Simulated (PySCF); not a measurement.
Gas-phase reaction: F2 + 2 SnCl2 = SnF2 + SnCl4

Energies from PySCF, thermal terms from the rigid-rotor harmonic-oscillator model, ideal gas at 1 bar. † marks an energy on the PBE0/def2-TZVP geometry and frequencies; other levels use their own. MP2 and CCSD(T) freeze the core. All species are closed-shell singlets. B3LYP is the form with VWN-RPA correlation. Sn: scalar-relativistic def2 core potential, no spin-orbit coupling. MP2 isn't extrapolated to the basis-set limit; its ΔH°(298 K) is -632.3 kJ in def2-SVP and -625.5 kJ in def2-TZVPP. CCSD(T) isn't extrapolated to the basis-set limit; its ΔH°(298 K) is -581.7 kJ in def2-SVP and -596.5 kJ in def2-TZVPP. The harmonic model lacks anharmonicity and excited electronic states, which grow with temperature; levels with a mode under 35 cm⁻¹ are left out. Soft modes under 120 cm⁻¹ make the harmonic entropy rough for SnCl2, SnCl4.

```
level                ΔE electronic, kJ  ΔH°(298 K), kJ  ΔS°(298 K), J/K  ΔG°(1000 K), kJ
-------------------  -----------------  --------------  ---------------  ---------------
B3LYP/def2-TZVP†                  -557            -554             -164             -396
CCSD(T)/def2-SVP†                 -585            -582             -164             -424
CCSD(T)/def2-TZVPP†               -600            -596             -164             -439
HF/def2-TZVP†                     -633            -630             -164             -472
M06-2X/def2-TZVP†                 -634            -631             -164             -473
MP2/def2-SVP†                     -636            -632             -164             -474
MP2/def2-TZVPP†                   -629            -626             -164             -468
PBE/def2-SVP                      -515            -511             -162             -355
PBE/def2-TZVP†                    -546            -543             -164             -385
PBE0/def2-TZVP                    -581            -577             -164             -419
r2SCAN/def2-TZVP†                 -594            -590             -164             -432
```
ΔH° is lowest at MP2/def2-SVP† and highest at PBE/def2-SVP. No reference value is set beside these.
